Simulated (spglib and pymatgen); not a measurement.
Simulated powder pattern, Co Kα, λ = 1.79026 Å (kinematic, ideal powder, no thermal factors, no anomalous dispersion; the 14 strongest lines at most, above 1 %, up to 2θ = 90°):

```
2θ (°)  I/Imax (%)
------  ----------
24.96           30
30.45          100
37.83           18
39.48           20
39.66           20
47.28           25
47.43           26
47.52           38
57.20           23
59.21           13
63.37           12
66.07           12
66.31           13
70.64           11
```

Pick the candidate that matches the pattern.
(A) ErPS, Pnma (No. 62), a = 5.2999 Å, b = 5.2773 Å, c = 16.5691 Å, α = β = γ = 90.00°
(B) Ce(ErS2)3, P2₁/m (No. 11), a = 11.0038 Å, b = 3.9490 Å, c = 11.2622 Å, α = γ = 90.00°, β = 108.67°
(C) Sm(ErS2)3, P2₁/m (No. 11), a = 10.9627 Å, b = 3.9329 Å, c = 11.2263 Å, α = γ = 90.00°, β = 108.88°
(D) EuPS3, P2₁/c (No. 14), a = 6.6448 Å, b = 7.5529 Å, c = 11.2956 Å, α = γ = 90.00°, β = 124.35°

A, ErPS, Pnma (No. 62), a = 5.2999 Å, b = 5.2773 Å, c = 16.5691 Å, α = β = γ = 90.00°

Other candidates: Ce(ErS2)3, DFT-relaxed, Materials Project mp-1189064; Sm(ErS2)3, DFT-relaxed, Materials Project mp-13283; EuPS3, DFT-relaxed, Materials Project mp-20217.

The structure is the DFT-relaxed one (GGA, GGA+U or r2SCAN) of Materials Project entry mp-1191596. By spglib and pymatgen, symprec 0.01 Å.
